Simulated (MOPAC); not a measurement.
Input file for MOPAC: AM1 on C2H6GeO (SMILES C=[CH][GeH2][OH]), a point of a torsion scan.

```
AM1 1SCF PRECISE CHARGE=0 THREADS=1
C2H6GeO

C      1.75187388 1    -0.33899003 1    -0.04613393 1
C      0.73411927 1     0.39300649 1    -0.46842716 1
Ge    -1.03285019 1     0.45319587 1     0.38133594 1
O     -0.92545166 1     0.16648047 1     2.09606359 1
H      1.68436007 1    -0.95119944 1     0.84133126 1
H      2.70722295 1    -0.35255756 1    -0.54982722 1
H      0.85585282 1     0.98859534 1    -1.36264337 1
H     -1.98998507 1    -0.55857881 1    -0.21262864 1
H     -1.65101419 1     1.81736080 1     0.34774252 1
H     -0.48190865 1    -0.62765401 1     2.38522759 1
```

It printed:

```
*******************************************************************************
 **                                                                           **
 **                              MOPAC v23.2.5                                **
 **                                                                           **
 *******************************************************************************
 ** MOPAC's Digital Object Identifier: https://doi.org/10.5281/zenodo.6511958 **
 **                                                                           **
 ** Please cite the open-source release paper for use of this MOPAC version:  **
 ** J. E. Moussa and J. J. P. Stewart (2026)                                  **
 ** MOPAC: An open-source semiempirical molecular orbital program             **
 ** J. Open Source Softw., 11(119), 8025, https://doi.org/10.21105/joss.08025 **
 *******************************************************************************

                              AM1 CALCULATION RESULTS

 *******************************************************************************
 *  AM1        - The AM1 Hamiltonian to be used
 *
 *
 *
 *                 CHARGE ON SYSTEM = 0
 *
 *
 *
 *  PRECISE    - TIGHTER CRITERIA TO BE USED
 *  1SCF       - DO 1 SCF AND THEN STOP
 *  THREADS=1  - MULTI-THREADING NOT USED
 *  T=         - A TIME OF 172800.0 SECONDS REQUESTED
 *  DUMP=N     - RESTART FILE WRITTEN EVERY 7200.0 SECONDS REQUESTED
 *******************************************************************************
AM1 1SCF PRECISE CHARGE=0 THREADS=1
 C2H6GeO

   ATOM   CHEMICAL          X               Y               Z
  NUMBER   SYMBOL      (ANGSTROMS)     (ANGSTROMS)     (ANGSTROMS)

     1       C          1.75187388  *  -0.33899003  *  -0.04613393  *
     2       C          0.73411927  *   0.39300649  *  -0.46842716  *
     3      Ge         -1.03285019  *   0.45319587  *   0.38133594  *
     4       O         -0.92545166  *   0.16648047  *   2.09606359  *
     5       H          1.68436007  *  -0.95119944  *   0.84133126  *
     6       H          2.70722295  *  -0.35255756  *  -0.54982722  *
     7       H          0.85585282  *   0.98859534  *  -1.36264337  *
     8       H         -1.98998507  *  -0.55857881  *  -0.21262864  *
     9       H         -1.65101419  *   1.81736080  *   0.34774252  *
    10       H         -0.48190865  *  -0.62765401  *   2.38522759  *



          CARTESIAN COORDINATES

    NO.       ATOM           X           Y           Z

     1         C          1.7519     -0.3390     -0.0461
     2         C          0.7341      0.3930     -0.4684
     3        Ge         -1.0329      0.4532      0.3813
     4         O         -0.9255      0.1665      2.0961
     5         H          1.6844     -0.9512      0.8413
     6         H          2.7072     -0.3526     -0.5498
     7         H          0.8559      0.9886     -1.3626
     8         H         -1.9900     -0.5586     -0.2126
     9         H         -1.6510      1.8174      0.3477
    10         H         -0.4819     -0.6277      2.3852

  H: (AM1): M.J.S. DEWAR ET AL, J. AM. CHEM. SOC. 107 3902-3909 (1985)
  C: (AM1): M.J.S. DEWAR ET AL, J. AM. CHEM. SOC. 107 3902-3909 (1985)
  O: (AM1): M.J.S. DEWAR ET AL, J. AM. CHEM. SOC. 107 3902-3909 (1985)
 Ge: (AM1): M.J.S.Dewar and C.Jie, Organometallics, 8, 1544, (1989)

           Empirical Formula: C2 H6 O Ge  =    10 atoms



      MOLECULAR POINT GROUP   :   C1


      RHF CALCULATION, NO. OF DOUBLY OCCUPIED LEVELS = 12


 -------------------------------------------------------------------------------
 AM1 1SCF PRECISE CHARGE=0 THREADS=1
 C2H6GeO



     1SCF WAS SPECIFIED, SO BFGS WAS NOT USED
     SCF FIELD WAS ACHIEVED


                              AM1 CALCULATION
                                                       MOPAC v23.2.5 Linux




          FINAL HEAT OF FORMATION =        -26.84923 KCAL/MOL =    -112.33718 KJ/MOL


          COSMO AREA              =        120.50 SQUARE ANGSTROMS
          COSMO VOLUME            =        109.89 CUBIC ANGSTROMS

          IONIZATION POTENTIAL    =         10.525635 EV
          HOMO LUMO ENERGIES (EV) =        -10.526  0.831
          NO. OF FILLED LEVELS    =         12
          MOLECULAR WEIGHT        =        118.6588         POINT GROUP:  C1

          MOLECULAR DIMENSIONS (Angstroms)

            Atom       Atom       Distance
            H     9    H     6     4.95060
            H    10    H     7     4.13869
            H     8    H     6     2.18549


          SCF CALCULATIONS        =          1





   ATOM   CHEMICAL          X               Y               Z
  NUMBER   SYMBOL      (ANGSTROMS)     (ANGSTROMS)     (ANGSTROMS)

     1       C          1.75187388  *  -0.33899003  *  -0.04613393  *
     2       C          0.73411927  *   0.39300649  *  -0.46842716  *
     3      Ge         -1.03285019  *   0.45319587  *   0.38133594  *
     4       O         -0.92545166  *   0.16648047  *   2.09606359  *
     5       H          1.68436007  *  -0.95119944  *   0.84133126  *
     6       H          2.70722295  *  -0.35255756  *  -0.54982722  *
     7       H          0.85585282  *   0.98859534  *  -1.36264337  *
     8       H         -1.98998507  *  -0.55857881  *  -0.21262864  *
     9       H         -1.65101419  *   1.81736080  *   0.34774252  *
    10       H         -0.48190865  *  -0.62765401  *   2.38522759  *

                             CARTESIAN COORDINATES

   1    C        1.751873880    -0.338990030    -0.046133930
   2    C        0.734119270     0.393006490    -0.468427160
   3   Ge       -1.032850190     0.453195870     0.381335940
   4    O       -0.925451660     0.166480470     2.096063590
   5    H        1.684360070    -0.951199440     0.841331260
   6    H        2.707222950    -0.352557560    -0.549827220
   7    H        0.855852820     0.988595340    -1.362643370
   8    H       -1.989985070    -0.558578810    -0.212628640
   9    H       -1.651014190     1.817360800     0.347742520
  10    H       -0.481908650    -0.627654010     2.385227590


           Empirical Formula: C2 H6 O Ge  =    10 atoms



      MOLECULAR POINT GROUP   :   C1


                  EIGENVALUES
 -35.69462 -33.26167 -21.62251 -17.56627 -15.88469 -14.91736 -13.71981 -13.33120
 -12.57224 -11.46753 -10.79528 -10.52563   0.83109   1.04464   1.32456   1.56533
   1.96053   4.13356   4.73799   5.30595   5.66798   5.96397


              NET ATOMIC CHARGES AND DIPOLE CONTRIBUTIONS

  ATOM NO.   TYPE          CHARGE      No. of ELECS.   s-Pop       p-Pop
    1          C          -0.179297        4.1793     1.23747     2.94183
    2          C          -0.471032        4.4710     1.30641     3.16462
    3         Ge           1.106003        2.8940     0.82389     2.07010
    4          O          -0.608610        6.6086     1.85859     4.75002
    5          H           0.094903        0.9051     0.90510
    6          H           0.107892        0.8921     0.89211
    7          H           0.111835        0.8882     0.88817
    8          H          -0.202219        1.2022     1.20222
    9          H          -0.175154        1.1752     1.17515
   10          H           0.215680        0.7843     0.78432
 DIPOLE           X         Y         Z       TOTAL
 POINT-CHG.    -0.498    -0.398    -1.250     1.404
 HYBRID         1.196    -0.651     0.062     1.363
 SUM            0.698    -1.050    -1.188     1.732


          ATOMIC ORBITAL ELECTRON POPULATIONS

     Atom    s        px        py        pz
    1  C   1.23747   0.98018   0.97110   0.99054
    2  C   1.30641   1.09955   1.00890   1.05617
    3 Ge   0.82389   0.70051   0.78469   0.58491
    4  O   1.85859   1.80315   1.47863   1.46824
    5  H   0.90510
    6  H   0.89211
    7  H   0.88817
    8  H   1.20222
    9  H   1.17515
   10  H   0.78432

 **********************
 *                    *
 * JOB ENDED NORMALLY *
 *                    *
 **********************




 == MOPAC DONE ==
```

The run finished.

Cost: around 0.020 core-seconds (rough).
